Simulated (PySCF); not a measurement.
Si(Cl)2(Br)(Me) (CH₃BrCl₂Si), SMILES C[Si](Cl)(Cl)Br.

The structure is a stationary point at TPSSh-D3(BJ)/def2-SVP.

Two levels are set side by side: PBE/def2-TZVP (PySCF) and ωB97X/def2-TZVP (PySCF). Same geometry, gas phase. Differences are taken from unrounded values.

```tsv
quantity	ωB97X	PBE	PBE minus ωB97X
orbital gap (eV)	12.88	6.05	-6.84
highest occupied level (eV)	-11.10	-7.41	3.70
lowest empty level (eV)	1.78	-1.36	-3.14
dipole moment (D)	2.00	1.92	-0.08
mean polarisability (bohr³)	76.7	80.7	4.0
```

Without exact exchange PBE keeps part of each electron's self-repulsion, which lifts occupied levels and narrows the gap. Loosely held outer electrons make PBE densities more polarisable. Differences between two approximate levels are no errors against the true value.

Rough cost on one machine, each run with all the roots and properties that it gave: ωB97X against PBE within a factor of 2.
